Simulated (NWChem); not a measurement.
System: CH5NOSi2; SMILES N#CO[SiH2][SiH3]

```xyz
10

N      1.1170    -2.6058    -0.2083
C      0.2429    -1.9086     0.1092
O     -0.7212    -1.1573     0.4797
Si    -1.0692     0.4230    -0.1391
Si     0.8355     1.7860     0.0417
H     -1.5205     0.2512    -1.5504
H     -2.2010     0.8632     0.7170
H      1.2531     1.8653     1.4724
H      1.9386     1.2293    -0.7937
H      0.4550     3.1448    -0.4519
```
Atoms are numbered in this order, from 1.

All runs: NWChem. All runs use the structure optimised with PBE0/def2-SVP. GIAO values for the isolated, static molecule; σ is the absolute isotropic shielding, δ = σ(reference) − σ with the isolated reference molecule computed at the same levels (1H: tetramethylsilane, 15N: ammonia, 17O: water, 29Si: tetramethylsilane).

### Question
What does the run give for LDA (Slater exchange, VWN5)/pcSseg-1? Quantities: δ N1 (ppm); δ O3 (ppm); δ Si4 (ppm); δ Si5 (ppm); δ H6 (ppm); δ H7 (ppm); δ H8 (rotor mean) (ppm).

### Answer
| Quantity | Result |
|---|---|
| δ N1 (ppm) | 199.0 |
| δ O3 (ppm) | 48.4 |
| δ Si4 (ppm) | 21.7 |
| δ Si5 (ppm) | -123.2 |
| δ H6 (ppm) | 6.06 |
| δ H7 (ppm) | 5.74 |
| δ H8 (rotor mean) (ppm) | 3.93 |
